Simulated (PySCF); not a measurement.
Gas-phase reaction: SiO + H2O2 ⇌ H2SiO + 2 O

Energies from PySCF, thermal terms from the rigid-rotor harmonic-oscillator model, ideal gas at 1 bar. S°(298 K) at PBE0/def2-TZVP differs from the NASA 1993 table for H2O2 (-8 J/mol/K); whether the harmonic model or the table's entry is off was not settled. † marks an energy on the PBE0/def2-TZVP geometry and frequencies; other levels use their own. MP2 and CCSD(T) freeze the core. Open shells (unrestricted): O (multiplicity 3, electronic degeneracy 9); the rest are closed-shell singlets. Spin-orbit splitting is ignored; it lowers the true energy and changes the entropy of O. No R ln 2 is added for the mirror-image form of H2O2. H2SiO: computed as isolated molecules; such fragments, hydroxides, amides, oligomers or adducts are transient or little studied in the gas. MP2 isn't extrapolated to the basis-set limit; its ΔH°(298 K) is 588.6 kJ in def2-SVP and 640.3 kJ in def2-TZVPP. CCSD(T) isn't extrapolated to the basis-set limit; its ΔH°(298 K) is 548.7 kJ in def2-SVP and 589.3 kJ in def2-TZVPP. The harmonic model lacks anharmonicity and excited electronic states, which grow with temperature; levels with a mode under 35 cm⁻¹ are left out. Internal rotation in H2O2 is treated as a harmonic vibration of one conformer, which makes the entropy rough. Warning, large T1 diagnostic: H2SiO, SiO (CCSD(T)/def2-SVP†, CCSD(T)/def2-TZVPP†).

ΔH° and ΔS° at 298 K: CCSD(T)/def2-SVP† 549 kJ, 120 J/K; CCSD(T)/def2-TZVPP† 589 kJ, 120 J/K; MP2/def2-TZVPP† 640 kJ, 120 J/K; PBE0/def2-QZVP† 609 kJ, 120 J/K; PBE0/def2-TZVP 599 kJ, 120 J/K.

### Question
With the heat capacities included, give log10 K (1 bar) at 1200, 1400, 1600, 1800, 2500 K from CCSD(T)/def2-SVP†, CCSD(T)/def2-TZVPP†, MP2/def2-TZVPP†, PBE0/def2-QZVP†, PBE0/def2-TZVP.

### Answer
```
T (K)  CCSD(T)/def2-SVP†  CCSD(T)/def2-TZVPP†  MP2/def2-TZVPP†  PBE0/def2-QZVP†  PBE0/def2-TZVP
-----  -----------------  -------------------  ---------------  ---------------  --------------
1200               -17.2                -18.9            -21.1            -19.8           -19.3
1400               -13.7                -15.2            -17.1            -15.9           -15.5
1600               -11.0                -12.4            -14.0            -13.0           -12.7
1800                -9.0                -10.2            -11.6            -10.7           -10.4
2500                -4.3                 -5.2             -6.3             -5.6            -5.4
```
